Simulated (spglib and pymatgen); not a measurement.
```yaml
crystal:
  lattice:
    - [6.09096, 0.00000, 0.00000]
    - [-3.04548, 5.27493, 0.00000]
    - [0.00000, 0.00000, 5.01154]
  atoms:
    - { symbol: Li, position: [0.33354, 0.16677, 0.25000] }
    - { symbol: Li, position: [0.66646, 0.83323, 0.75000] }
    - { symbol: Li, position: [0.16677, 0.33354, 0.75000] }
    - { symbol: Li, position: [0.83323, 0.66646, 0.25000] }
    - { symbol: Li, position: [0.83323, 0.16677, 0.25000] }
    - { symbol: Li, position: [0.16677, 0.83323, 0.75000] }
    - { symbol: Mg, position: [0.33333, 0.66667, 0.25000] }
    - { symbol: Mg, position: [0.66667, 0.33333, 0.75000] }
```

**Question.** Compute the reciprocal basis b1, b2, b3 (a_i·b_j = 2π δ_ij).

**Answer.** rows in 1/Å:
```
1.0316  0.5956  0.0000
0.0000  1.1911  0.0000
0.0000  0.0000  1.2537
```

Zone volume 1.541 Å⁻³.

**Question.** Reduce the Γ-centred 8×8×9 Monkhorst–Pack mesh by symmetry and time reversal: how many points are left?

**Answer.** 50 of 576.

Structure: Materials Project mp-1094598, relaxed with DFT. By spglib and pymatgen, symprec 0.01 Å.
